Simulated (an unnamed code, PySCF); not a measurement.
Process, species as SMILES: C=C(F)CC=O + 4 C (CH4) → C=C (C2H4) [ethene] + C=O (CH2O) + 2 CC (C2H6) + CF (CH3F) [fluoromethane]
Structures are relaxed separately at B3LYP-D3(BJ)/def2-TZVP in the unnamed code, one conformer each, not searched for the lowest. Frequencies are from the unnamed code or PySCF.

Quantity: bond separation energy (enthalpy at 298 K, with B3LYP-D3(BJ) rigid-rotor harmonic-oscillator terms), in eV. Correlated levels leave the core frozen unless marked. Spin-orbit coupling is left out. Non-relativistic unless marked X2C. CBS marks a two-point X^-3 extrapolation of the correlation energy; Hartree-Fock from the larger set. The bracket is a focal-point correction in the basis named.

| level | program | bond separation energy (eV) |
|---|---|---|
| HF-D3(BJ)/def2-TZVPD | PySCF + dftd3 | 1.06 |
| HF-D4/def2-TZVPD | PySCF + dftd4 | 1.05 |
| PBE-D4/def2-TZVPD | unnamed code + dftd4 | [?] |
| B97M-V/def2-TZVPD | unnamed code | [?] |
| PBE0/def2-SVP | unnamed code | [?] |
| r2SCANh/def2-TZVPD | unnamed code | [?] |
| CAM-B3LYP/def2-TZVPD | unnamed code | 1.20 |
| B2PLYP-D4/def2-TZVPD | unnamed code + dftd4 | 1.22 |
| RPA@PBE/cc-pVTZ | unnamed code | 1.06 |
| CCSD/6-31G | unnamed code | 1.16 |
| X2C-CCSD(T)/cc-pVTZ-DK | unnamed code | 1.20 |
| CCSD(T) with core electrons/cc-pwCVTZ | unnamed code | 1.22 |
| RI-MP2/CBS(cc-pVTZ,cc-pVQZ)+[CCSD(T)-MP2]/cc-pVTZ | unnamed code | 1.18 |

### Question
Fill in the missing entries.

### Answer

- PBE-D4/def2-TZVPD, bond separation energy (eV): 1.32
- B97M-V/def2-TZVPD, bond separation energy (eV): 1.39
- PBE0/def2-SVP, bond separation energy (eV): 1.33
- r2SCANh/def2-TZVPD, bond separation energy (eV): 1.35
